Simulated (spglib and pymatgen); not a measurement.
Space group Pnma (No. 62); a = 7.065 Å, b = 13.941 Å, c = 7.380 Å, α = β = γ = 90.00°

```csv
atom,site,symmetry,x,y,z
Ho,8d,1,0.4883,0.0972,0.3236
Sc,4c,.m.,0.1626,0.2500,0.4967
Sc,8d,1,0.1701,0.6256,0.3232
Si,4c,.m.,0.0334,0.2500,0.8859
Si,4c,.m.,0.2855,0.2500,0.1286
Si,8d,1,0.1585,0.0387,0.5346
```

Primitive lattice vectors (Å):
```
 7.0654   0.0000   0.0000
 0.0000  13.9412   0.0000
 0.0000   0.0000   7.3802
```

**Question.** Give the reciprocal lattice vectors (with 2π) and the volume of the Brillouin zone.

**Answer.** rows in 1/Å:
```
0.8893  0.0000  0.0000
0.0000  0.4507  0.0000
0.0000  0.0000  0.8514
```

Zone volume 0.3412 Å⁻³.

**Question.** Reduce the Γ-centred 6×4×6 Monkhorst–Pack mesh by symmetry and time reversal: how many points are left?

**Answer.** 48 of 144.

Structure: Materials Project mp-1212379, relaxed with DFT. Analysis: spglib and pymatgen, 0.01 Å.
